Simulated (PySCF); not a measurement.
Gas-phase reaction: SnH2Cl2 + H2 → SnH3Cl + HCl

Method: PySCF energies (xtb for GFN2) plus ideal-gas RRHO corrections (1 bar). † marks an energy on the PBE0/def2-TZVP geometry and frequencies; other levels use their own. MP2 freezes the core. All species are closed-shell singlets. B3LYP is the form with VWN-RPA correlation. Sn: scalar-relativistic def2 core potential, no spin-orbit coupling. SnH2Cl2, SnH3Cl: computed as isolated molecules; such fragments, hydroxides, amides, oligomers or adducts are transient or little studied in the gas. MP2 isn't extrapolated to the basis-set limit.

```json
[
 {"level": "B3LYP/def2-TZVP†", "ΔH°(298 K), kJ": "71"},
 {"level": "BLYP/def2-TZVP†", "ΔH°(298 K), kJ": "73"},
 {"level": "GFN2-xTB", "ΔH°(298 K), kJ": "56"},
 {"level": "HF/def2-TZVP†", "ΔH°(298 K), kJ": "67"},
 {"level": "M06-2X/def2-TZVP†", "ΔH°(298 K), kJ": "[?]"},
 {"level": "MP2/def2-SVP†", "ΔH°(298 K), kJ": "70"},
 {"level": "PBE/def2-TZVP†", "ΔH°(298 K), kJ": "[?]"},
 {"level": "PBE0/def2-SVP†", "ΔH°(298 K), kJ": "[?]"},
 {"level": "LDA/def2-TZVP†", "ΔH°(298 K), kJ": "65"},
 {"level": "ωB97M-V/def2-TZVP†", "ΔH°(298 K), kJ": "[?]"}
]
```

### Question
Complete the blanks.

### Answer

- M06-2X/def2-TZVP†, ΔH°(298 K), kJ: 92
- PBE/def2-TZVP†, ΔH°(298 K), kJ: 73
- PBE0/def2-SVP†, ΔH°(298 K), kJ: 65
- ωB97M-V/def2-TZVP†, ΔH°(298 K), kJ: 74
